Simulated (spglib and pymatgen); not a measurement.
**TmSeClO3 in Pnma**

Space group Pnma (No. 62); a = 7.2528 Å, b = 6.9203 Å, c = 8.7798 Å, α = 90.00°, β = 90.00°, γ = 90.00°

| atom | site | symmetry | x | y | z |
|---|---|---|---|---|---|
| Tm | 4c | .m. | 0.1019 | 0.2500 | 0.4608 |
| Se | 4c | .m. | 0.2087 | 0.2500 | 0.8662 |
| Cl | 4c | .m. | 0.4385 | 0.2500 | 0.3166 |
| O | 4c | .m. | 0.2489 | 0.7500 | 0.1758 |
| O | 8d | 1 | 0.1397 | 0.5713 | 0.4324 |

Do the factor-group analysis of the Γ-point phonons.

Point group mmm, 24 atoms in the primitive cell, 72 modes. Γ = 11Ag + 7B1g + 11B2g + 7B3g + 7Au + 11B1u + 7B2u + 11B3u. Acoustic: B1u + B2u + B3u. IR active: 10B1u + 6B2u + 10B3u. Raman active: 11Ag + 7B1g + 11B2g + 7B3g. Silent: 7Au. (Labels as in phonopy's character tables, standard setting.)

Coordinates from mp-558516 of the Materials Project (computed, not measured). (spglib and pymatgen; tolerance 0.01 Å.)
